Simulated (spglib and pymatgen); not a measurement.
Film: Tl2SbF5, Cmcm (No. 63), a = 6.4343 Å, b = 13.8163 Å, c = 6.6651 Å, α = β = γ = 90.00°.

Substrate: CaF2, Fm-3m (No. 225), a = b = c = 5.5160 Å, α = β = γ = 90.00°; face (111).

### Question
How well do low-index faces of Tl2SbF5 match CaF2 (111)? Give a small common cell within about 3 % in length and 1 % in angle.

### Answer
One answer among several that fit: lattice matching after Zur and McGill, cells up to 250 Å², about 3 % in length and 1 % in angle, strain as put on the film; geometry alone, chemistry at the interface ignored.

```json
[
 {"film face": "(100)", "film meshes": "2", "substrate meshes": "14", "area (Å²)": "184.5", "side 1 (Å)": "6.76", "side 2 (Å)": "27.30", "angle (°)": "90.0", "strain 1 (%)": "+1.4", "strain 2 (%)": "-1.2"},
 {"film face": "(010)", "film meshes": "3", "substrate meshes": "10", "area (Å²)": "131.8", "side 1 (Å)": "6.76", "side 2 (Å)": "19.50", "angle (°)": "90.0", "strain 1 (%)": "+1.4", "strain 2 (%)": "+1.0"},
 {"film face": "(001)", "film meshes": "5", "substrate meshes": "16", "area (Å²)": "210.8", "side 1 (Å)": "13.51", "side 2 (Å)": "17.00", "angle (°)": "66.6", "strain 1 (%)": "-2.2", "strain 2 (%)": "-2.9"},
 {"film face": "(110)", "film meshes": "1", "substrate meshes": "4", "area (Å²)": "52.7", "side 1 (Å)": "6.76", "side 2 (Å)": "7.80", "angle (°)": "90.0", "strain 1 (%)": "+1.4", "strain 2 (%)": "+2.4"}
]
```

CaF2: The structure is the DFT-relaxed one (GGA, GGA+U or r2SCAN) of Materials Project entry mp-2741.

The structure is the DFT-relaxed one (GGA, GGA+U or r2SCAN) of Materials Project entry mp-1208164. By spglib and pymatgen, symprec 0.01 Å.
